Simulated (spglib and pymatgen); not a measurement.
The cell below is in an arbitrary setting: basis, origin, orientation and order of atoms are not standard.

```
CELL_PARAMETERS angstrom
      8.93002    -2.97668    -5.77934
     -2.97668     2.97668    -5.77934
      5.95335     0.00000     0.00000
ATOMIC_POSITIONS crystal
  Ag 0.01169 0.87674 0.37013
  Cu 0.26169 0.12674 0.62013
  Ga 0.51169 0.37674 0.87013
  In 0.76169 0.62674 0.12013
  Se 0.16520 0.47233 0.18693
  Se 0.88787 0.25146 0.02218
  Se 0.38641 0.75292 0.46718
  Se 0.60728 0.03025 0.80423
```

Problem. Find the space group, the conventional cell and the occupied Wyckoff positions.

Solution. Tetragonal, point group -4, Pearson symbol tI16; the primitive cell holds 8 atoms. Sites, in one of the equivalent choices of origin:

Space group I-4 (No. 82); a = b = 5.9534 Å, c = 11.5587 Å, α = β = γ = 90.00°

```csv
atom,site,symmetry,x,y,z
In,2b,-4..,0.0000,0.0000,0.5000
Ga,2c,-4..,0.0000,0.5000,0.2500
Cu,2a,-4..,0.0000,0.0000,0.0000
Ag,2d,-4..,0.5000,0.0000,0.2500
Se,8g,1,0.2507,0.2790,0.3754
```

The structure is the DFT-relaxed one (GGA, GGA+U or r2SCAN) of Materials Project entry mp-1223732. Worked out with spglib and pymatgen to 0.01 Å.
